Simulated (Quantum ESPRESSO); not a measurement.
A relaxation of the atoms of CaO (I4mm, 2 atoms in the cell) with Quantum ESPRESSO.

Method: PBE, GBRV 1.5 ultrasoft (PBE) pseudopotentials (plane waves; Quantum ESPRESSO).

Input:

```fortran
&CONTROL
 calculation = 'relax',
 prefix = 'scf',
 outdir = './tmp/',
 pseudo_dir = './',
 forc_conv_thr = 3.9e-05,
/
&SYSTEM
 ibrav = 7,
 celldm(1) = 6.4465874533,
 celldm(3) = 1.414213562373,
 nat = 2,
 ntyp = 2,
 ecutwfc = 40,
 ecutrho = 200,
 occupations = 'smearing',
 smearing = 'fermi-dirac',
 degauss = 0.00147,
/
&ELECTRONS
 conv_thr = 1e-8,
 mixing_beta = 0.7,
/
&IONS
/
ATOMIC_SPECIES
Ca    40.0780  ca_pbe_v1.uspp.F.UPF
O     15.9990  o_pbe_v1.2.uspp.F.UPF
ATOMIC_POSITIONS {crystal}
Ca    0.0621840000   -0.0310920000   -0.0310920000
O     1.0000000000   -0.5000000000    0.5000000000
K_POINTS {automatic}
9 9 9  0 0 0
```

The program printed (abridged):

```
     Self-consistent Calculation

     iteration #  1     ecut=    40.00 Ry     beta= 0.70

     total energy              =    -107.25602166 Ry
     estimated scf accuracy    <       0.50377721 Ry

     iteration #  2     ecut=    40.00 Ry     beta= 0.70

     total energy              =    -107.21780420 Ry
     estimated scf accuracy    <       1.50775258 Ry

     iteration #  3     ecut=    40.00 Ry     beta= 0.70

     total energy              =    -107.50997605 Ry
     estimated scf accuracy    <       0.01064784 Ry

   [... 4 blocks of this kind left out ...]

     iteration #  8     ecut=    40.00 Ry     beta= 0.70

     total energy              =    -107.51117046 Ry
     estimated scf accuracy    <       0.00000004 Ry

     iteration #  9     ecut=    40.00 Ry     beta= 0.70
     End of self-consistent calculation

     Number of k-points >= 100: set verbosity='high' to print the bands.

     the Fermi energy is     8.3797 ev

!    total energy              =    -107.51117046 Ry
     estimated scf accuracy    <          5.7E-09 Ry
     smearing contrib. (-TS)   =       0.00000000 Ry
     internal energy E=F+TS    =    -107.51117046 Ry

     convergence has been achieved in   9 iterations

     Forces acting on atoms (cartesian axes, Ry/au):

     atom    1 type  1   force =    -0.01354420    0.01354420    0.00000000
     atom    2 type  2   force =     0.01354420   -0.01354420    0.00000000

     Total force =     0.027088     Total SCF correction =     0.000029

     BFGS Geometry Optimization
     Energy error            =      7.3E-04 Ry
     Gradient error          =      1.4E-02 Ry/Bohr

   [... lines left out ...]
     the Fermi energy is     8.3478 ev
!    total energy              =    -107.51369756 Ry
     Total force =     0.000003     Total SCF correction =     0.000012
     bfgs converged in   7 scf cycles and   6 bfgs steps
   [... lines left out ...]
     (criteria: energy <  1.0E-04 Ry, force <  3.9E-05 Ry/Bohr)

     End of BFGS Geometry Optimization

     Final energy             =    -107.5136975629 Ry

     File ./tmp/scf.bfgs deleted, as requested
Begin final coordinates

ATOMIC_POSITIONS (crystal)
Ca               0.0310927870       -0.0155463935       -0.0155463935
O                1.0310912130       -0.5155456065        0.4844543935
End final coordinates

   JOB DONE.
```

The run converged.  The full log also holds: “WARNING: bfgs curvature condition failed, Theta= 0.961”. The full log also holds: “SCF correction compared to forces is large: reduce conv_thr to get better values”.

Summary of the result:
```
Quantity                                                  Value
------------------------------------------------  -------------
Free energy E − TS                                -1462.7984 eV
Top of the valence band (on the code's own zero)        7.66 eV
Gap on the k-point mesh                                 3.72 eV
Relaxation steps                                              6
```

The starting cell has typed, rounded lattice constants, without a prior relaxation at this level. Its lattice was rescaled by up to half a per cent. For this run, on top of that: one atom moved by 0.15 angstrom. The relaxation keeps the symmetry of its start, so its end need not be a minimum.

Cost on one core of a shared machine: roughly 50 s.
